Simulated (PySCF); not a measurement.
Ga(F)2(Me)(OH2) (CH5F2GaO), SMILES O.[Ga]([F])([CH3])[F] (of its parts, which are bonded in the computed structure), neutral, multiplicity 1. Atoms are numbered in the order given.

```xyz
10

Ga     0.1894     0.1350     0.0000
F     -0.6218     0.7765    -1.4545
F     -0.6218     0.7765     1.4545
C      2.0273    -0.5136     0.0000
H      2.2147    -1.1209    -0.8973
H      2.2147    -1.1209     0.8973
H      2.7213     0.3400     0.0000
O     -1.2981    -1.3800     0.0000
H     -1.8036    -1.0688    -0.7735
H     -1.8036    -1.0688     0.7735
```
Charge 0, spin multiplicity 1.

Coordinates come from a B3LYP-D3(BJ)/def2-SVP optimisation. The structure was generated by enumeration; whether it is a known compound was not checked.

Two levels are set side by side: PBE/pcSseg-1 (PySCF) and B3LYP/pcSseg-1 (PySCF). GIAO shifts against CFCl3 (¹⁹F), H2O (¹⁷O), TMS (¹H), TMS (¹³C) at the same level; non-relativistic, no solvent, atoms listed together averaged. Differences are taken from unrounded values.

```
quantity                 B3LYP
----------------------  ------
δ(¹⁹F) of F2, F3 (ppm)  -178.2
δ(¹³C) of C4 (ppm)       -10.4
δ(¹⁷O) of O8 (ppm)        60.0
δ(¹H) of H9, H10 (ppm)    3.46
```

Task: What does PBE give, and how far is it from B3LYP? (An estimate is asked for; the answer gives what the named calculation found.)

Result: 
| quantity | PBE | PBE minus B3LYP |
|---|---|---|
| δ(¹⁹F) of F2, F3 (ppm) | -184.6 | -6.4 |
| δ(¹³C) of C4 (ppm) | -9.3 | 1.0 |
| δ(¹⁷O) of O8 (ppm) | 66.5 | 6.5 |
| δ(¹H) of H9, H10 (ppm) | 3.09 | -0.37 |

Rough cost on one machine, each run with all the roots and properties that it gave: B3LYP against PBE within a factor of 2.
